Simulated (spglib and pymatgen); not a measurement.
## Na3Fe(SO4)3 structure problem

An unreduced description of a crystal follows.

```yaml
crystal:
  lattice:
    - [1.41999, -0.34601, -8.36854]
    - [-3.34616, -13.30071, -0.01784]
    - [-2.00575, 7.58026, -3.26883]
  atoms:
    - { symbol: Fe, position: [0.64715, 0.38003, 0.56803] }
    - { symbol: Fe, position: [0.14715, 0.88003, 0.56803] }
    - { symbol: Na, position: [0.28855, 0.26413, 0.18513] }
    - { symbol: Na, position: [0.00575, 0.49593, 0.95093] }
    - { symbol: Na, position: [0.91415, 0.73863, 0.81073] }
    - { symbol: Na, position: [0.38015, 0.02143, 0.32533] }
    - { symbol: Na, position: [0.53125, 0.64703, 0.47643] }
    - { symbol: Na, position: [0.76305, 0.11303, 0.65963] }
    - { symbol: O, position: [0.65575, 0.91163, 0.31653] }
    - { symbol: O, position: [0.39045, 0.46973, 0.67793] }
    - { symbol: O, position: [0.17875, 0.16313, 0.35973] }
    - { symbol: O, position: [0.00775, 0.42123, 0.29173] }
    - { symbol: O, position: [0.55745, 0.40023, 0.84493] }
    - { symbol: O, position: [0.86405, 0.38863, 0.04503] }
    - { symbol: O, position: [0.11555, 0.59693, 0.77633] }
    - { symbol: O, position: [0.90365, 0.87453, 0.67573] }
    - { symbol: O, position: [0.73685, 0.35983, 0.29113] }
    - { symbol: O, position: [0.90385, 0.29033, 0.45813] }
    - { symbol: O, position: [0.26035, 0.63653, 0.33003] }
    - { symbol: O, position: [0.28655, 0.33883, 0.84433] }
    - { symbol: O, position: [0.14165, 0.76683, 0.21133] }
    - { symbol: O, position: [0.32965, 0.74063, 0.88743] }
    - { symbol: O, position: [0.96465, 0.01943, 0.24863] }
    - { symbol: O, position: [0.63855, 0.84843, 0.81953] }
    - { symbol: O, position: [0.03395, 0.12353, 0.80603] }
    - { symbol: O, position: [0.68835, 0.69753, 0.24613] }
    - { symbol: O, position: [0.62695, 0.63673, 0.91443] }
    - { symbol: O, position: [0.15265, 0.99323, 0.92473] }
    - { symbol: O, position: [0.66735, 0.12333, 0.22163] }
    - { symbol: O, position: [0.43025, 0.37143, 0.09103] }
    - { symbol: O, position: [0.60595, 0.06253, 0.88993] }
    - { symbol: O, position: [0.39065, 0.88553, 0.46033] }
    - { symbol: S, position: [0.69875, 0.97933, 0.90023] }
    - { symbol: S, position: [0.38005, 0.43163, 0.02033] }
    - { symbol: S, position: [0.24645, 0.64713, 0.88673] }
    - { symbol: S, position: [0.04785, 0.11293, 0.24933] }
    - { symbol: S, position: [0.59555, 0.78073, 0.23583] }
    - { symbol: S, position: [0.91425, 0.32843, 0.11573] }
```

Question: What is the symmetry of this crystal? Give space group, standard cell and sites.

Answer: Trigonal, point group -3, Pearson symbol hR38; the primitive cell holds 38 atoms. Sites, in one of the equivalent choices of origin:

Space group R-3, hexagonal axes (No. 148); a = 13.715 Å, b = 13.715 Å, c = 9.230 Å, α = 90.00°, β = 90.00°, γ = 120.00°

```tsv
atom	site	symmetry	x	y	z
Na	18f	1	0.0744	0.3000	0.1586
Fe	3a	-3.	0.0000	0.0000	0.0000
Fe	3b	-3.	0.0000	0.0000	0.5000
S	18f	1	0.1882	0.1609	0.2602
O	18f	1	0.1020	0.1345	0.3778
O	18f	1	0.2535	0.1052	0.2877
O	18f	1	0.4114	0.0484	0.0800
O	18f	1	0.1264	0.1226	0.1171
```

The structure is the DFT-relaxed one (GGA, GGA+U or r2SCAN) of Materials Project entry mp-1196866. (spglib and pymatgen; tolerance 0.01 Å.)
